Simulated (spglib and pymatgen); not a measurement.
Space group P6₃/mmc (No. 194); a = 5.693 Å, b = 5.693 Å, c = 9.300 Å, α = 90.00°, β = 90.00°, γ = 120.00°

| atom | site | symmetry | x | y | z |
|---|---|---|---|---|---|
| Zr | 2a | -3m. | 0.0000 | 0.0000 | 0.0000 |
| Zr | 2c | -6m2 | 0.3333 | 0.6667 | 0.2500 |
| Pt | 6g | .2/m. | 0.5000 | 0.5000 | 0.5000 |
| Pt | 6h | mm2 | 0.3403 | 0.1701 | 0.2500 |

The cell is strained by +3 % along [111]; perpendicular directions and fractional coordinates are kept.

Problem. Give the symmetry of the changed crystal and its independent sites.

Solution. Monoclinic, point group 2/m (order 4, from 24), Pearson symbol mS32. Sites in one of the equivalent settings:

Space group C2/c (No. 15); a = 5.7403 Å, b = 9.8610 Å, c = 9.5037 Å, α = γ = 90.00°, β = 91.51°

```tsv
atom	site	symmetry	x	y	z
Zr	4a	-1	0.0000	0.0000	0.0000
Zr	4e	2	0.0000	0.6667	0.2500
Pt	4b	-1	0.0000	0.5000	0.0000
Pt	4d	-1	0.2500	0.2500	0.5000
Pt	4c	-1	0.2500	0.2500	0.0000
Pt	8f	1	0.2448	0.4149	0.2500
Pt	4e	2	0.0000	0.1701	0.2500
```

Coordinates from mp-1188129 of the Materials Project (computed, not measured). Worked out with spglib and pymatgen to 0.01 Å.
